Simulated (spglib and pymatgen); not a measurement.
Space group P6₃/mcm (No. 193); a = b = 8.5211 Å, c = 6.5103 Å, α = β = 90.00°, γ = 120.00°

```
atom  site  symmetry       x       y       z
----  ----  --------  ------  ------  ------
Ho      6g       m2m  0.2534  0.2534  0.7500
Ho      4d       3.2  0.3333  0.6667  0.0000
Ga      6g       m2m  0.3943  0.3943  0.2500
```

Task: Generate every atomic position in the conventional cell.

Result: 16 atoms, in fractional coordinates:

```tsv
atom	x	y	z
Ho	0.0000	0.2534	0.2500
Ho	0.0000	0.7466	0.7500
Ho	0.2534	0.0000	0.2500
Ho	0.2534	0.2534	0.7500
Ho	0.7466	0.0000	0.7500
Ho	0.7466	0.7466	0.2500
Ho	0.3333	0.6667	0.0000
Ho	0.3333	0.6667	0.5000
Ho	0.6667	0.3333	0.0000
Ho	0.6667	0.3333	0.5000
Ga	0.0000	0.3943	0.7500
Ga	0.0000	0.6057	0.2500
Ga	0.3943	0.0000	0.7500
Ga	0.3943	0.3943	0.2500
Ga	0.6057	0.0000	0.2500
Ga	0.6057	0.6057	0.7500
```

Structure: Materials Project mp-570816, relaxed with DFT. By spglib and pymatgen, symprec 0.01 Å.
